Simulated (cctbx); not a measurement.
## Diagnosing a refinement

Cell a = 6.6270 Å, b = 6.6740 Å, c = 8.6520 Å, α = 82.36°, β = 87.44°, γ = 75.29°; space group P-1 (no. 2).

Simulated single-crystal data (cctbx): Cu Kα, λ = 1.54184 Å, to d = 0.83 Å, 50 % of the full sphere, strongest reflection 20000 counts, noise from counting, a 6 % proportional error and a noise floor of 15 counts (s.d.); no absorption, and some extinction, which the refinements don't model.

An anisotropic refinement with weights 1/σ² prints:

```text
Rint 0.045, 973 unique reflections to 0.83 A
cycle     R1     wR2    GooF  max shift (A)
   1  0.1436  0.3612   3.454   0.00351
   2  0.0519  0.1603   1.533   0.00016
final R1 0.0519 wR2 0.1603 GooF 1.533  parameters 75  data/parameter 13.0
atom        x        y        z      Ueq    occ   su(xyz)  su(Uiso or U11)
Cu1    0.38613  0.04890  0.27417   0.0038  1.000  0.00023  0.0008
Cu2    0.88756  0.04703  0.27540   0.0034  1.000  0.00022  0.0007
Na1    0.07144  0.28743  0.22015  -0.0205  1.000  0.00040  0.0011  NPD
S1     0.31002  0.18180  0.66996   0.0046  1.000  0.00039  0.0012
S2     0.57753  0.28258  0.22343   0.0068  1.000  0.00041  0.0012
S3     0.82229  0.18008  0.67849   0.0055  1.000  0.00040  0.0012
Na2    0.23574  0.60179  0.06038   0.0061  1.000  0.00067  0.0018
S4     0.50000  0.50000  0.50000   0.0340  1.000  0.00000  0.0027
Na3    0.00000  0.50000  0.50000   0.0053  1.000  0.00000  0.0027
difference map: max 1.50 min -1.30 rms 0.29
Q1    0.1160  0.2191  0.2280    2    1.53  0.47 A from Na1
Q2    0.9958  0.2875  0.2216    2    1.51  0.50 A from Na1
Q3    0.0806  0.3567  0.2417    2    1.35  0.54 A from Na1
Q4    0.0705  0.7127  0.9243    2    1.18  1.60 A from Na1
Q5    0.0769  0.4801  0.1027    2    1.12  1.49 A from Na2
Q6    0.4205  0.9393  0.5829    2    0.95  1.84 A from S1
```

Q: Accept it or mend it, and why?

Mend it. The fault: elements exchanged: S4 is Na and Na1 is S. Against the right model at the same level, R1 goes from 0.0389 to 0.0519 and GooF from 1.01 to 1.53, U of Na1 shrinks from 0.0076 to -0.0205 Å², U of S4 swells from 0.0076 to 0.0340 Å² and Na1 goes non-positive-definite. S4 has 5 electrons too many and its U swells to shed them, as expected; Na1 has 5 electrons too few and its U shrinks to make up, as expected.

The compound is NaCuS2. The right model at the same level gives:

```text
Rint 0.045, 973 unique reflections to 0.83 A
cycle     R1     wR2    GooF  max shift (A)
   1  0.0396  0.1081   1.034   0.00116
   2  0.0389  0.1056   1.009   0.00000
final R1 0.0389 wR2 0.1056 GooF 1.009  parameters 75  data/parameter 13.0
atom        x        y        z      Ueq    occ   su(xyz)  su(Uiso or U11)
Cu1    0.38606  0.04919  0.27403   0.0057  1.000  0.00015  0.0005
Cu2    0.88759  0.04692  0.27559   0.0054  1.000  0.00014  0.0005
S1     0.07155  0.28716  0.22028   0.0076  1.000  0.00026  0.0008
S2     0.30960  0.18195  0.67009   0.0073  1.000  0.00026  0.0008
S3     0.57757  0.28283  0.22318   0.0082  1.000  0.00026  0.0008
S4     0.82229  0.17971  0.67829   0.0069  1.000  0.00026  0.0008
Na1    0.23592  0.60229  0.06022   0.0074  1.000  0.00043  0.0012
Na2    0.50000  0.50000  0.50000   0.0076  1.000  0.00000  0.0017
Na3    0.00000  0.50000  0.50000   0.0080  1.000  0.00000  0.0018
difference map: max 0.88 min -0.81 rms 0.23
Q1    0.1781  0.9765  0.4706    2    0.90  1.76 A from S4
Q2    0.4398  0.8416  0.1569    2    0.88  1.78 A from Cu1
Q3    0.4708  0.7288  0.8702    2    0.84  0.90 A from S3
Q4    0.4979  0.3928  0.4237    2    0.81  1.04 A from Na2
Q5    0.0713  0.7072  0.9266    2    0.79  1.59 A from Na1
Q6    0.1462  0.2440  0.8384    2    0.78  1.80 A from S2
```

Isotropic U is held between 0.0001 and 1 Å² by the program, and listed peak heights are interpolated, so they can pass the grid's maximum.

The model is made up (kin elements in a known structure type, no relaxation), so it says nothing on whether the phase exists.

Measured cost of the runs behind these results (cctbx, NaCuS2), all on 1 thread of Arm Neoverse V2, shared host:

| run | wall time |
| --- | --- |
| refinement | 0.41 s |
| refinement (altered settings) | 0.48 s |

[Middle refinement cycles are left out of these outputs.]

[Logs are printed without paths, hosts, clocks, repeated set-up lines and the standing remarks that a program may print on its own settings, such as how far it seeks lower states.]
